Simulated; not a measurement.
Rows from a G0W0 calculation on Al2O3 (Corundum) (G0W0 on PBE, plane waves, PAW; 4×4×4 mesh, 216 empty bands, screening to 108 eV), in eV. Spin-orbit coupling is left out.

```
row      Σx     Σc     Vxc     Z
  A  -11.38  -3.88  -16.63  0.85
  B  -26.91   4.35  -21.39  0.81
  C  -26.99   4.40  -21.39  0.81
  D   -7.91  -4.31  -13.53  0.86
  E  -10.03  -4.51  -16.41  0.85
```

Q: Which rows are filled states and which are empty ones, and how can one tell?

Filled: B and C. Empty: A, D and E. The sign of Σc tells: for a filled state bare exchange, which holds its interaction with itself, lies below Vxc (Σx − Vxc is -5.5 eV or lower here) and screening gives part back as a positive Σc. For an empty state Σx lies above Vxc (+5.2 eV or more) and the Coulomb hole leaves Σc negative.

Measured cost: 14 s on 1 × NVIDIA H100 80GB HBM3 (shared by up to 6 runs) with 3 threads of AMD EPYC 7R13 (Zen 3), shared host (G0W0, PBE, Al2O3, 10 atoms, k-mesh 4×4×4, cutoff 420 eV, 216 empty bands, screening cutoff 108 eV, contour deformation).

[Paths, hosts, dates, memory and timing lines, banners, echoed tables and standing remarks are left out of the program output.]

[Logs are printed without paths, hosts, clocks, repeated set-up lines and the standing remarks that a program may print on its own settings, such as how far it seeks lower states.]

[Runs of the session that timed out or met a known fault of the program may be left out.]

[Cells called generated may have been cut or substituted from an entry of the Crystallography Open Database or the Materials Project.]

[Hosts, paths, dates, database ids (printed as entryN), source tags and the programs' standing remarks are cut or masked in the printed files.]
